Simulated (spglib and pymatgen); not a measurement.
```cif
data_Au4Y6
_chemical_formula_sum 'Y6 Au4'
_space_group_name_H-M_alt 'P4/mbm'
_space_group_IT_number 127
_space_group_name_Hall '-P 4 2ab'
_cell_length_a 8.13835
_cell_length_b 8.13835
_cell_length_c 3.80936
_cell_angle_alpha 90.000
_cell_angle_beta 90.000
_cell_angle_gamma 90.000
loop_
_atom_site_label
_atom_site_type_symbol
_atom_site_symmetry_multiplicity
_atom_site_Wyckoff_symbol
_atom_site_fract_x
_atom_site_fract_y
_atom_site_fract_z
_atom_site_occupancy
Y1 Y 2 a 0.00000 0.00000 0.00000 1
Y2 Y 4 h 0.16117 0.33883 0.50000 1
Au1 Au 4 g 0.36547 0.13453 0.00000 1
```

Task: List the strongest reflections for Cu Kα radiation (λ = 1.54184 Å).

Result: Simulated powder pattern, Cu Kα, λ = 1.54184 Å (kinematic, ideal powder, no thermal factors, no anomalous dispersion; the 30 strongest lines at most, above 1 %, up to 2θ = 90°):

| 2θ (°) | d (Å) | I/Imax (%) | hkl |
|---|---|---|---|
| 15.40 | 5.755 | 16 | (110) |
| 23.35 | 3.809 | 16 | (001) |
| 24.46 | 3.640 | 15 | (210) |
| 31.08 | 2.877 | 2.9 | (220) |
| 32.19 | 2.781 | 4.7 | (201) |
| 34.07 | 2.632 | 100 | (211) |
| 34.86 | 2.574 | 41 | (310) |
| 39.94 | 2.257 | 7.5 | (320) |
| 42.39 | 2.133 | 13 | (311) |
| 44.53 | 2.035 | 11 | (400) |
| 46.78 | 1.942 | 13 | (321) |
| 47.39 | 1.918 | 6.8 | (330) |
| 47.75 | 1.905 | 12 | (002) |
| 50.13 | 1.820 | 3.1 | (420) |
| 50.88 | 1.795 | 3.1 | (401) |
| 52.19 | 1.753 | 5.8 | (411) |
| 54.36 | 1.688 | 3.7 | (212) |
| 60.47 | 1.531 | 17 | (312) |
| 63.16 | 1.472 | 5.4 | (511) |
| 63.96 | 1.456 | 3.9 | (322) |
| 64.80 | 1.439 | 6.0 | (440) |
| 66.57 | 1.405 | 20 | (521) |
| 67.34 | 1.390 | 6.3 | (402) |
| 69.27 | 1.356 | 2.8 | (600) |
| 69.55 | 1.352 | 4.4 | (332) |
| 69.89 | 1.346 | 5.4 | (441) |
| 75.28 | 1.262 | 5.4 | (611) |
| 80.03 | 1.199 | 8.8 | (213) |
| 84.37 | 1.148 | 6.0 | (442) |
| 88.49 | 1.105 | 3.1 | (602) |

The structure is the DFT-relaxed one (GGA, GGA+U or r2SCAN) of Materials Project entry mp-1080493. By spglib and pymatgen, symprec 0.01 Å.
